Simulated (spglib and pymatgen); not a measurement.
Film: Rb3TmF6, Fm-3m (No. 225), a = b = c = 9.4591 Å, α = β = γ = 90.00°.

Substrate: Si, Fd-3m, origin choice 1 (No. 227), a = b = c = 5.4437 Å, α = β = γ = 90.00°; face (001).

Q: Find a small coincidence cell for low-index faces of Rb3TmF6 on Si (001), and its misfit.

A: Several could match; the one computed here: lattice matching after Zur and McGill, cells up to 250 Å², about 3 % in length and 1 % in angle, strain as put on the film; geometry alone, chemistry at the interface ignored.

```json
[
 {"film face": "(001)", "film meshes": "5", "substrate meshes": "16", "area (Å²)": "237.1", "side 1 (Å)": "15.40", "side 2 (Å)": "15.40", "angle (°)": "90.0", "strain 1 (%)": "+2.9", "strain 2 (%)": "+2.9"},
 {"film face": "(110)", "film meshes": "none", "substrate meshes": "–", "area (Å²)": "–", "side 1 (Å)": "–", "side 2 (Å)": "–", "angle (°)": "–", "strain 1 (%)": "–", "strain 2 (%)": "–"},
 {"film face": "(111)", "film meshes": "none", "substrate meshes": "–", "area (Å²)": "–", "side 1 (Å)": "–", "side 2 (Å)": "–", "angle (°)": "–", "strain 1 (%)": "–", "strain 2 (%)": "–"},
 {"film face": "(211)", "film meshes": "none", "substrate meshes": "–", "area (Å²)": "–", "side 1 (Å)": "–", "side 2 (Å)": "–", "angle (°)": "–", "strain 1 (%)": "–", "strain 2 (%)": "–"}
]
```

Si: Structure: Materials Project mp-149, relaxed with DFT.

Structure: Materials Project mp-1205998, relaxed with DFT. Analysis: spglib and pymatgen, 0.01 Å.
